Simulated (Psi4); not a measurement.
A dimer, H4Si2 ··· H3N (SMILES [SiH2]=[SiH2] and N); the first 6 atoms form monomer A.

```
10

Si    -1.0602    -0.0179     0.2019
Si     1.0602     0.0178    -0.2019
H     -1.8904     1.1389    -0.1957
H     -1.7910    -1.2998     0.1121
H      1.8906    -1.1388     0.1957
H      1.7908     1.2998    -0.1122
N      1.1667     0.4224     3.3911
H      2.0086     0.4475     2.8273
H      0.7077    -0.4628     3.2090
H      0.5543     1.1554     3.0520
```

Question: What interaction energy does SAPT0/jun-cc-pVDZ, frozen core (Psi4) give, and which attractive term is the largest?

Answer: Total 2.08 kcal/mol: electrostatics -3.55, exchange 8.15, induction -0.46, dispersion -2.06. The most attractive term is electrostatics.
